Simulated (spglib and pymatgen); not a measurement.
# TaTe4Os: a form to analyse

```yaml
crystal:
  lattice:
    - [3.77312, 0.00000, 0.00000]
    - [0.00000, 12.56838, 0.00000]
    - [0.00000, 0.00000, 13.75701]
  atoms:
    - { symbol: Ta, position: [0.50000, 0.94040, 0.50590] }
    - { symbol: Ta, position: [0.00000, 0.05960, 0.00590] }
    - { symbol: Ta, position: [0.50000, 0.72390, 0.98950] }
    - { symbol: Ta, position: [0.00000, 0.27610, 0.48950] }
    - { symbol: Te, position: [0.50000, 0.93440, 0.89630] }
    - { symbol: Te, position: [0.00000, 0.06560, 0.39630] }
    - { symbol: Te, position: [0.50000, 0.80330, 0.35400] }
    - { symbol: Te, position: [0.00000, 0.19670, 0.85400] }
    - { symbol: Te, position: [0.50000, 0.65260, 0.59070] }
    - { symbol: Te, position: [0.00000, 0.34740, 0.09070] }
    - { symbol: Te, position: [0.50000, 0.58340, 0.13770] }
    - { symbol: Te, position: [0.00000, 0.41660, 0.63770] }
    - { symbol: Te, position: [0.50000, 0.43510, 0.90040] }
    - { symbol: Te, position: [0.00000, 0.56490, 0.40040] }
    - { symbol: Te, position: [0.50000, 0.32360, 0.34810] }
    - { symbol: Te, position: [0.00000, 0.67640, 0.84810] }
    - { symbol: Te, position: [0.50000, 0.15100, 0.60190] }
    - { symbol: Te, position: [0.00000, 0.84900, 0.10190] }
    - { symbol: Te, position: [0.50000, 0.10750, 0.14720] }
    - { symbol: Te, position: [0.00000, 0.89250, 0.64720] }
    - { symbol: Os, position: [0.50000, 0.45410, 0.50310] }
    - { symbol: Os, position: [0.00000, 0.54590, 0.00310] }
    - { symbol: Os, position: [0.50000, 0.23610, 0.98910] }
    - { symbol: Os, position: [0.00000, 0.76390, 0.48910] }
```

Task: Compute the reciprocal basis b1, b2, b3 (a_i·b_j = 2π δ_ij).

Result: rows in 1/Å:
```
1.6652  0.0000  0.0000
0.0000  0.4999  0.0000
0.0000  0.0000  0.4567
```

Zone volume 0.3802 Å⁻³.

Task: How many irreducible k-points remain of a Γ-centred 6×2×2 mesh, with time reversal?

Result: 16 of 24.

Structure: Materials Project mp-1190784, relaxed with DFT. Worked out with spglib and pymatgen to 0.01 Å.
